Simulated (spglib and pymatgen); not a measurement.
An unreduced description of a crystal follows.

```cif
data_Ce8Rh4Si12
_chemical_formula_sum 'Ce8 Rh4 Si12'
_space_group_name_H-M_alt 'P 1'
_space_group_IT_number 1
_cell_length_a 8.18404
_cell_length_b 8.22375
_cell_length_c 11.60210
_cell_angle_alpha 69.243
_cell_angle_beta 134.861
_cell_angle_gamma 90.000
loop_
_space_group_symop_operation_xyz
  'x, y, z'
loop_
_atom_site_label
_atom_site_type_symbol
_atom_site_fract_x
_atom_site_fract_y
_atom_site_fract_z
_atom_site_occupancy
Ce1 Ce 0.10779 0.46695 0.60135 1
Ce2 Ce 0.59450 0.98024 0.08806 1
Ce3 Ce 0.10336 0.47581 0.09692 1
Ce4 Ce 0.10336 0.96252 0.09692 1
Ce5 Ce 0.59007 0.47581 0.58363 1
Ce6 Ce 0.59450 0.46695 0.08806 1
Ce7 Ce 0.09893 0.97138 0.59249 1
Ce8 Ce 0.59893 0.97138 0.59249 1
Rh1 Rh 0.54078 0.63805 0.25916 1
Rh2 Rh 0.15709 0.30471 0.92583 1
Rh3 Rh 0.70745 0.30471 0.92583 1
Rh4 Rh 0.99042 0.63805 0.25916 1
Si1 Si 0.17917 0.80587 0.92352 1
Si2 Si 0.18421 0.30241 0.42698 1
Si3 Si 0.68075 0.80587 0.92352 1
Si4 Si 0.68263 0.30241 0.42698 1
Si5 Si 0.18421 0.80587 0.42698 1
Si6 Si 0.51366 0.13690 0.75801 1
Si7 Si 0.68263 0.80587 0.42698 1
Si8 Si 0.51869 0.13690 0.26146 1
Si9 Si 0.01524 0.13690 0.75801 1
Si10 Si 0.51366 0.64035 0.75801 1
Si11 Si 0.01711 0.13690 0.26146 1
Si12 Si 0.01524 0.64035 0.75801 1
```

Q: What is the symmetry of this crystal? Give space group, standard cell and sites.

A: Hexagonal, point group 6/mmm, Pearson symbol hP24; the primitive cell holds 24 atoms. Sites, in one of the equivalent choices of origin:

Space group P6₃/mmc (No. 194); a = b = 8.2237 Å, c = 8.1840 Å, α = β = 90.00°, γ = 120.00°

| atom | site | symmetry | x | y | z |
|---|---|---|---|---|---|
| Ce | 2b | -6m2 | 0.0000 | 0.0000 | 0.2500 |
| Ce | 6h | mm2 | 0.5044 | 0.0089 | 0.2500 |
| Si | 12k | .m. | 0.3310 | 0.1655 | 0.0008 |
| Rh | 4f | 3m. | 0.3333 | 0.6667 | 0.0252 |

Structure: Materials Project mp-1191035, relaxed with DFT. Worked out with spglib and pymatgen to 0.01 Å.
